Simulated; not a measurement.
Cell A: a slab of SnO2 (rutile, P4₂/mnm) cut along (110), 12 atoms, rectangular cell of 3.24 × 6.83 Å (22.1 Å²), symmetry Pmma, 6.4 Å thick under 16 Å of vacuum, in-plane vectors held at the crystal's; planes from bottom to top: (O | Sn2O2 | O) × 2; all atoms within 0.5 Å of the crystal's sites, in a cell too small to show a reconstruction; spin state with PBE: run without spin, k-point mesh 9×5×1.
```yaml
crystal:
  lattice:
    - [3.23827, 0.00000, 0.00000]
    - [0.00000, 6.82659, 0.00000]
    - [0.00000, 0.00000, 22.06242]
  atoms:
    - { symbol: Sn, position: [0.50000, 0.25000, 0.40719] }
    - { symbol: Sn, position: [0.00000, 0.75000, 0.43446] }
    - { symbol: O, position: [0.50000, 0.56379, 0.41739] }
    - { symbol: O, position: [0.50000, 0.93621, 0.41739] }
    - { symbol: O, position: [0.00000, 0.25000, 0.35425] }
    - { symbol: O, position: [0.00000, 0.25000, 0.47487] }
    - { symbol: Sn, position: [0.50000, 0.75000, 0.59281] }
    - { symbol: Sn, position: [0.00000, 0.25000, 0.56554] }
    - { symbol: O, position: [0.50000, 0.06379, 0.58261] }
    - { symbol: O, position: [0.50000, 0.43621, 0.58261] }
    - { symbol: O, position: [0.00000, 0.75000, 0.52513] }
    - { symbol: O, position: [0.00000, 0.75000, 0.64575] }
```

Cell B: a slab of SnO2 (rutile, P4₂/mnm) cut along (110), 18 atoms, rectangular cell of 3.24 × 6.83 Å (22.1 Å²), symmetry Pmmm, 9.5 Å thick under 16 Å of vacuum, in-plane vectors held at the crystal's; planes from bottom to top: (O | Sn2O2 | O) × 3; all atoms within 0.5 Å of the crystal's sites, in a cell too small to show a reconstruction; spin state with PBE: run without spin, k-point mesh 9×5×1.
```
CELL_PARAMETERS angstrom
      3.23827     0.00000     0.00000
      0.00000     6.82659     0.00000
      0.00000     0.00000    25.47572
ATOMIC_POSITIONS crystal
  Sn 0.50000 0.25000 0.36049
  Sn 0.00000 0.75000 0.36886
  O  0.50000 0.56510 0.35863
  O  0.50000 0.93490 0.35863
  O  0.00000 0.25000 0.31381
  O  0.00000 0.25000 0.41808
  Sn 0.50000 0.75000 0.50000
  Sn 0.00000 0.25000 0.50000
  O  0.50000 0.05176 0.50000
  O  0.50000 0.44824 0.50000
  O  0.00000 0.75000 0.44819
  O  0.00000 0.75000 0.55181
  Sn 0.50000 0.25000 0.63951
  Sn 0.00000 0.75000 0.63114
  O  0.50000 0.56510 0.64137
  O  0.50000 0.93490 0.64137
  O  0.00000 0.25000 0.58192
  O  0.00000 0.25000 0.68619
```

Cell C: SnO2 (rutile, P4₂/mnm), 6 atoms in the cell, a perfect crystal on lattice vectors that match the other cells', k-point mesh 9×5×9 on the run's own vectors.

Computed with an electronic-structure code (plane waves, PAW), the program's default PAW set, cutoff 420 eV. The structures are at rest with PBE, within the held lattices; other levels are single points on them. HSE06 runs on coarser k-point meshes, which give the PBE gaps of the finer ones within 0.03 eV. Neutral cells; Fermi-Dirac smearing of at most 0.05 eV in the solids, energies taken to zero width. The lattices are those relaxed with PBE, so at other levels the solids can be strained. No structure search was made; lower ones may exist. Spin-orbit coupling is left out. No correction for cell size. A dispersion term ran beside these levels; it doesn't touch the electrons. Gaps are highest filled to lowest empty Kohn-Sham level on the run's k-point mesh, states of defects and surfaces included; edges off the mesh make the true gap smaller, and under 0.08 eV counts as none.

Problem. Order them by band gap (eV) (lowest first) at the level HSE06.

Solution. B (1.96), C (2.38), A (2.48)

The program is a first-principles code.
